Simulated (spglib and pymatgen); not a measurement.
Here is the system:

```xyz
36
Lattice="8.9321 0.0000 0.0000 0.0000 11.2211 0.0000 0.0000 0.0000 3.5176" Properties=species:S:1:pos:R:3 pbc="T T T"
Sc     2.8788     4.6354     0.0000
Sc     6.0533     6.5857     0.0000
Sc     7.3449     0.9751     0.0000
Sc     1.5872    10.2460     0.0000
Sc     8.4382     4.1664     0.0000
Sc     0.4939     7.0547     0.0000
Sc     3.9721     1.4442     0.0000
Sc     4.9600     9.7770     0.0000
Re     5.7192     3.5952     0.0000
Re     3.2129     7.6259     0.0000
Re     1.2532     2.0153     0.0000
Re     7.6789     9.2058     0.0000
B      4.9430     4.8801     1.7588
B      3.9891     6.3411     1.7588
B      0.4770     0.7305     1.7588
B      8.4551    10.4906     1.7588
B      6.7357     4.7387     1.7588
B      2.1964     6.4824     1.7588
B      2.2696     0.8719     1.7588
B      6.6625    10.3492     1.7588
B      7.1126     2.9680     1.7588
B      1.8195     8.2531     1.7588
B      2.6466     2.6426     1.7588
B      6.2855     8.5785     1.7588
B      5.6353     2.0467     1.7588
B      3.2968     9.1744     1.7588
B      1.1692     3.5638     1.7588
B      7.7629     7.6573     1.7588
B      8.7535     2.3845     1.7588
B      0.1786     8.8366     1.7588
B      4.2874     3.2261     1.7588
B      4.6447     7.9950     1.7588
B      5.3360     0.3052     1.7588
B      3.5961    10.9159     1.7588
B      0.8700     5.3053     1.7588
B      8.0621     5.9158     1.7588
```

**Question.** Find the space group, the conventional cell and the occupied Wyckoff positions.

**Answer.** Orthorhombic, point group mmm, Pearson symbol oP36; the primitive cell holds 36 atoms. Sites, in one of the equivalent choices of origin:

Space group Pbam (No. 55); a = 8.9321 Å, b = 11.2211 Å, c = 3.5176 Å, α = β = γ = 90.00°

| atom | site | symmetry | x | y | z |
|---|---|---|---|---|---|
| Sc | 4g | ..m | 0.3223 | 0.4131 | 0.0000 |
| Sc | 4g | ..m | 0.4447 | 0.1287 | 0.0000 |
| Re | 4g | ..m | 0.1403 | 0.1796 | 0.0000 |
| B | 4h | ..m | 0.0534 | 0.0651 | 0.5000 |
| B | 4h | ..m | 0.2541 | 0.0777 | 0.5000 |
| B | 4h | ..m | 0.2963 | 0.2355 | 0.5000 |
| B | 4h | ..m | 0.1309 | 0.3176 | 0.5000 |
| B | 4h | ..m | 0.4800 | 0.2875 | 0.5000 |
| B | 4h | ..m | 0.0974 | 0.4728 | 0.5000 |

Structure: Materials Project mp-1196116, relaxed with DFT. By spglib and pymatgen, symprec 0.01 Å.
